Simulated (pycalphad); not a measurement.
All values are pycalphad results on the COST 507 light-alloy database (1999) (1 atm), not direct measurements. The data set is of 1999 and partly superseded. Kinetics are ignored, which matters at the lower temperatures.

Molar enthalpy of Al-43Li (at.%) in equilibrium (SER reference):

| T (°C) | H (kJ/mol) | phases |
|---|---|---|
| 1327 | 36.22 | liquid |
| 1227 | 33.14 | liquid |
| 1127 | 30.08 | liquid |
| 1027 | 27.02 | liquid |
| 927 | 23.97 | liquid |
| 827 | 20.92 | liquid |
| 777 | 19.39 | liquid |
| 727 | 17.87 | liquid |
| 627 | 2.55 | ALLI + liquid |
| 577 | -1.61 | ALLI + fcc |
| 527 | -3.21 | ALLI + fcc |
| 427 | -6.29 | ALLI + fcc |
| 327 | -9.28 | ALLI + fcc |
| 227 | -12.21 | ALLI + fcc |
| 127 | -15.03 | ALLI + fcc |

Cooling from 727 °C to 577 °C, across the freezing range, releases 19.5 kJ/mol, or 1060 J/g. The slope is 30 J/(mol K) in the liquid and 32 J/(mol K) just below the solidus, where it includes any heat of precipitation. Liquidus 695 °C, solidus 596 °C. Changes were sought between steps of 50 K, so a narrower field can be missed.

Database names, with the compositions (at.%) that they take in these runs: ALLI: Al 52-54 Li 46-48.
